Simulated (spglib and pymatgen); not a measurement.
Y(SiPt)2 in I4/mmm

Space group I4/mmm (No. 139); a = b = 4.186 Å, c = 9.932 Å, α = β = γ = 90.00°

```csv
atom,site,symmetry,x,y,z
Y,2a,4/mmm,0.0000,0.0000,0.0000
Si,4e,4mm,0.0000,0.0000,0.3826
Pt,4d,-4m2,0.0000,0.5000,0.2500
```

Question: Expand the sites to the full conventional cell.

Answer: 10 atoms, in fractional coordinates:

| atom | x | y | z |
|---|---|---|---|
| Y | 0.0000 | 0.0000 | 0.0000 |
| Y | 0.5000 | 0.5000 | 0.5000 |
| Si | 0.0000 | 0.0000 | 0.3826 |
| Si | 0.0000 | 0.0000 | 0.6174 |
| Si | 0.5000 | 0.5000 | 0.1174 |
| Si | 0.5000 | 0.5000 | 0.8826 |
| Pt | 0.0000 | 0.5000 | 0.2500 |
| Pt | 0.0000 | 0.5000 | 0.7500 |
| Pt | 0.5000 | 0.0000 | 0.2500 |
| Pt | 0.5000 | 0.0000 | 0.7500 |

The structure is the DFT-relaxed one (GGA, GGA+U or r2SCAN) of Materials Project entry mp-3999. (spglib and pymatgen; tolerance 0.01 Å.)
